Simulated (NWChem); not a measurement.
C3H3F3; SMILES F[C@H]1[C@H](F)[C@H]1F

```xyz
9

F      0.2178    -1.1942     1.4089
C     -0.4282    -0.2122     0.7526
C     -0.4282    -0.2122    -0.7526
F      0.2178    -1.1942    -1.4089
C      0.3938     0.7777     0.0000
F      0.0500     2.0828     0.0000
H     -1.3392     0.1350     1.2539
H     -1.3392     0.1350    -1.2539
H      1.4741     0.5888     0.0000
```
Atoms are numbered in this order, from 1.

Program: NWChem. Pople sets run with spherical d functions. Coordinates come from a PBE0/def2-SVP optimisation. Atomic charges in e: unrestrained fits to the electrostatic potential beside Mulliken populations; buried atoms are poorly determined by the fit.

For level B3LYP/def2-SVP:

Mulliken F1: -0.21
Mulliken F4: -0.21

Task: What are these values for level Hartree-Fock/6-31G*?

Result: The Mulliken F1 is -0.42 and the Mulliken F4 is -0.42.
